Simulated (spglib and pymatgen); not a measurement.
PbIF: one structure

The cell below is in an arbitrary setting: basis, origin, orientation and order of atoms are not standard.

```
PbIF
1.0
    4.23585     4.23585     0.00000
    0.00000     0.00000     9.45970
    4.23585     0.00000     9.45970
F I Pb
2 2 2
Direct
  0.34124   0.37219   0.35724
  0.84124   0.37219   0.35724
  0.84124   0.54402   0.85724
  0.34124   0.20036   0.85724
  0.84124   0.02946   0.85724
  0.34124   0.71492   0.85724
```

Q: Find the space group, the conventional cell and the occupied Wyckoff positions.

A: Tetragonal, point group 4/mmm, Pearson symbol tP6; the primitive cell holds 6 atoms. Sites, in one of the equivalent choices of origin:

Space group P4/nmm, origin choice 1 (No. 129); a = 4.236 Å, b = 4.236 Å, c = 9.460 Å, α = 90.00°, β = 90.00°, γ = 90.00°

| atom | site | symmetry | x | y | z |
|---|---|---|---|---|---|
| Pb | 2c | 4mm | 0.5000 | 0.0000 | 0.1573 |
| I | 2c | 4mm | 0.0000 | 0.5000 | 0.3282 |
| F | 2a | -4m2 | 0.0000 | 0.0000 | 0.0000 |

Coordinates from mp-22969 of the Materials Project (computed, not measured). By spglib and pymatgen, symprec 0.01 Å.
